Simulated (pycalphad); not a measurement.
CALPHAD calculation (pycalphad, COST 507 light-alloy database (1999)), 1 atm. The data set is of 1999 and partly superseded. Not assessed as a whole: an extrapolation from subsystems, which can miss ternary compounds. Kinetics are ignored, which matters at the lower temperatures.

## Al-0.31Cu-0.28Zn (at.%): equilibrium cooling sequence

```tsv
T (K)	phases above	phases below
930.4	LIQUID	FCC_A1 + LIQUID
911.9	FCC_A1 + LIQUID	FCC_A1
606.5	FCC_A1	ALCU_THETA + FCC_A1
```

Changes were sought between steps of 40 K, so a narrower field can be missed.

Database names, with the compositions (at.%) that they take in these runs: ALCU_THETA: Al 67 Cu 33. FCC_A1 is fcc.
